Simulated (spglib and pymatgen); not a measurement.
**FeBiO₃ in Pnma**

Space group Pnma (No. 62); a = 5.676 Å, b = 7.797 Å, c = 5.436 Å, α = β = γ = 90.00°

| atom | site | symmetry | x | y | z |
|---|---|---|---|---|---|
| Fe | 4b | -1 | 0.0000 | 0.0000 | 0.5000 |
| Bi | 4c | .m. | 0.0528 | 0.2500 | 0.0104 |
| O | 4c | .m. | 0.0293 | 0.7500 | 0.3994 |
| O | 8d | 1 | 0.3027 | 0.0484 | 0.3073 |

In the conventional cell, repeated periodically, the O atom at (0.0293, 0.7500, 0.3994) of the first cell is replaced by Sc; no atom relaxes.

### Question
Give the symmetry of the changed crystal and its independent sites.

### Answer
Monoclinic, point group m (order 2, from 8), Pearson symbol mP20. Geometry alone; nothing is said of energy. Sites in one of the equivalent settings:

Space group Pm (No. 6); a = 5.436 Å, b = 7.797 Å, c = 5.676 Å, α = 90.00°, β = 90.00°, γ = 90.00°

```tsv
atom	site	symmetry	x	y	z
Fe	2c	1	0.0000	0.2500	0.5000
Fe	2c	1	0.5000	0.2500	0.0000
Bi	1a	m	0.9896	0.0000	0.9472
Bi	1b	m	0.0104	0.5000	0.0528
Bi	1b	m	0.4896	0.5000	0.5528
Bi	1a	m	0.5104	0.0000	0.4472
O	1b	m	0.8994	0.5000	0.4707
O	1a	m	0.1006	0.0000	0.5293
Sc	1a	m	0.3994	0.0000	0.0293
O	1b	m	0.6006	0.5000	0.9707
O	2c	1	0.8073	0.2016	0.1973
O	2c	1	0.1927	0.2984	0.8027
O	2c	1	0.3073	0.2984	0.3027
O	2c	1	0.6927	0.2016	0.6973
```

The structure is the DFT-relaxed one (GGA, GGA+U or r2SCAN) of Materials Project entry mp-645159. Worked out with spglib and pymatgen to 0.01 Å.
